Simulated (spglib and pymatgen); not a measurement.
Space group Pmc2₁ (No. 26); a = 3.3738 Å, b = 6.3171 Å, c = 5.9620 Å, α = 90.00°, β = 90.00°, γ = 90.00°

```
atom  site  symmetry       x       y       z
----  ----  --------  ------  ------  ------
V       2a       m..  0.0000  0.4338  0.0091
Mo      2b       m..  0.5000  0.0646  0.9905
As      2b       m..  0.5000  0.3269  0.3076
As      2a       m..  0.0000  0.1841  0.6929
```

Q: Compute the powder pattern for Cu Kα radiation (λ = 1.54184 Å).

A: Simulated powder pattern, Cu Kα, λ = 1.54184 Å (kinematic, ideal powder, no thermal factors, no anomalous dispersion; the 30 strongest lines at most, above 1 %, up to 2θ = 90°):

| 2θ (°) | d (Å) | I/Imax (%) | hkl |
|---|---|---|---|
| 14.02 | 6.317 | 18 | (010) |
| 26.42 | 3.374 | 6.1 | (100) |
| 30.03 | 2.976 | 19 | (110) |
| 32.07 | 2.791 | 52 | (021) |
| 33.23 | 2.696 | 9.1 | (012) |
| 33.66 | 2.663 | 96 | (111) |
| 40.38 | 2.234 | 29 | (102) |
| 41.66 | 2.168 | 48 | (022) |
| 42.01 | 2.151 | 71 | (121) |
| 42.94 | 2.106 | 100 | (112) |
| 45.69 | 1.986 | 28 | (031) |
| 47.99 | 1.896 | 35 | (013) |
| 50.01 | 1.824 | 6.5 | (122) |
| 51.13 | 1.786 | 35 | (130) |
| 53.26 | 1.720 | 8.7 | (032) |
| 54.39 | 1.687 | 33 | (200) |
| 55.61 | 1.653 | 8.2 | (113) |
| 60.66 | 1.527 | 10 | (041) |
| 62.29 | 1.491 | 6.1 | (004) |
| 64.55 | 1.444 | 14 | (221) |
| 67.32 | 1.391 | 6.1 | (141) |
| 70.69 | 1.333 | 9.4 | (114) |
| 70.77 | 1.331 | 19 | (222) |
| 73.69 | 1.286 | 12 | (231) |
| 75.43 | 1.260 | 17 | (213) |
| 76.03 | 1.252 | 8.2 | (124) |
| 77.18 | 1.236 | 6.7 | (051) |
| 81.32 | 1.183 | 7.6 | (150) |
| 83.22 | 1.161 | 31 | (143) |
| 85.86 | 1.132 | 8.0 | (241) |

Coordinates from mp-1216310 of the Materials Project (computed, not measured). By spglib and pymatgen, symprec 0.01 Å.
